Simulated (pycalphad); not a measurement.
All values are pycalphad results on the COST 507 light-alloy database (1999) (1 atm), not direct measurements. The data set is of 1999 and partly superseded.

Molar enthalpy of Sn-6.31Al (at.%) in equilibrium (SER reference):

| T (K) | H (kJ/mol) | phases |
|---|---|---|
| 650 | 18.23 | liquid |
| 630 | 17.66 | liquid |
| 620 | 17.37 | liquid |
| 610 | 17.09 | liquid |
| 590 | 16.27 | liquid + fcc |
| 570 | 15.45 | liquid + fcc |
| 550 | 14.66 | liquid + fcc |
| 530 | 13.90 | liquid + fcc |
| 510 | 13.17 | liquid + fcc |
| 500 | 6.00 | bct (Sn) + fcc |
| 490 | 5.67 | bct (Sn) + fcc |
| 470 | 5.02 | bct (Sn) + fcc |
| 450 | 4.39 | bct (Sn) + fcc |
| 430 | 3.77 | bct (Sn) + fcc |
| 410 | 3.17 | bct (Sn) + fcc |
| 390 | 2.58 | bct (Sn) + fcc |
| 370 | 2.00 | bct (Sn) + fcc |
| 350 | 1.43 | bct (Sn) + fcc |
| 330 | 0.87 | bct (Sn) + fcc |
| 310 | 0.32 | bct (Sn) + fcc |

Cooling from 610 K to 500 K, across the freezing range, releases 11.1 kJ/mol, or 98.2 J/g. The slope is 29 J/(mol K) in the liquid and 33 J/(mol K) just below the solidus, where it includes any heat of precipitation. Liquidus 607 K, solidus 502 K. Changes were sought between steps of 10 K, so a narrower field can be missed.
